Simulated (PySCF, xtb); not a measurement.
C2H6O2Si2, SMILES [SiH2]1OC=CO[SiH2]1.

Harmonic wavenumbers (cm⁻¹) from GFN2-xTB in xtb 6.7.1 at its own minimum, in rising order: 82, 121, 256, 334, 360, 435, 474, 482, 600, 606, 636, 690, 702, 770, 773, 782, 798, 802, 817, 1074, 1131, 1281, 1307, 1711, 2167, 2185, 2273, 2281, 3058, 3071.

Q: What does B3LYP-D3(BJ)/def2-SVP (PySCF) give at its own minimum? (The exact figures need the calculation; the answer reports its results.)

A: 93, 94, 252, 311, 418, 445, 528, 581, 691, 712, 718, 723, 764, 776, 862, 885, 893, 948, 963, 1074, 1196, 1341, 1393, 1732, 2203, 2205, 2246, 2247, 3190, 3210. Paired by order, the mean absolute difference is 62 cm⁻¹ and the zero-point energies are 45.8 and 48.2 kcal/mol.
